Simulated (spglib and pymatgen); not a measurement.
This cell was written in a non-standard basis with a shifted origin.

```
CELL_PARAMETERS angstrom
      9.15911    -1.55343     0.07128
     16.78707   -10.98353    15.42514
     -1.19712    -7.23492    -3.84883
ATOMIC_POSITIONS crystal
  Ba 0.01825 0.26954 0.51657
  Ba 0.48425 0.04134 0.20197
  Ba 0.39675 0.76954 0.54077
  Ba 0.78365 0.07734 0.53997
  Ba 0.90515 0.07734 0.04077
  Ba 0.31765 0.30554 0.85457
  Ba 0.81765 0.80554 0.70197
  Ba 0.51825 0.76954 0.03997
  Ba 0.89675 0.26954 0.01577
  Ba 0.28365 0.57734 0.01657
  Ba 0.40515 0.57734 0.51577
  Ba 0.98425 0.54134 0.35457
  Na 0.43035 0.42134 0.68187
  Na 0.98875 0.79754 0.20567
  Na 0.93035 0.92134 0.87467
  Na 0.87155 0.42554 0.18187
  Na 0.81315 0.54934 0.85087
  Na 0.48875 0.29754 0.35087
  Na 0.31315 0.04934 0.70567
  Na 0.37155 0.92554 0.37467
  Sb 0.32825 0.42084 0.04917
  Sb 0.86255 0.71014 0.37157
  Sb 0.36255 0.21014 0.18497
  Sb 0.82825 0.92084 0.50737
  Sb 0.97365 0.42604 0.54917
  Sb 0.26805 0.92314 0.75337
  Sb 0.43935 0.13674 0.87157
  Sb 0.76805 0.42314 0.80317
  Sb 0.93935 0.63674 0.68497
  Sb 0.01065 0.13514 0.37707
  Sb 0.47365 0.92604 0.00737
  Sb 0.51065 0.63514 0.17947
  Sb 0.53385 0.42374 0.30317
  Sb 0.03385 0.92374 0.25337
  Sb 0.29125 0.71174 0.87707
  Sb 0.79125 0.21174 0.67947
```

Reduce this cell to its standard setting and name the space group.

Monoclinic, point group 2/m, Pearson symbol mP36; the primitive cell holds 36 atoms. Sites, in one of the equivalent choices of origin:

Space group P2₁/c (No. 14); a = 9.290 Å, b = 8.282 Å, c = 19.567 Å, α = γ = 90.00°, β = 118.10°

```
atom  site  symmetry       x       y       z
----  ----  --------  ------  ------  ------
Na      4e         1  0.2227  0.6536  0.2479
Na      4e         1  0.2881  0.3226  0.1241
Ba      4e         1  0.7866  0.4883  0.0961
Ba      4e         1  0.0919  0.4875  0.4039
Ba      4e         1  0.5488  0.3263  0.3679
Sb      4e         1  0.3253  0.0209  0.2474
Sb      4e         1  0.1168  0.2749  0.2503
Sb      4e         1  0.5017  0.1567  0.0367
Sb      4e         1  0.0714  0.6512  0.0383
```

Structure: Materials Project mp-1228324, relaxed with DFT. Worked out with spglib and pymatgen to 0.01 Å.
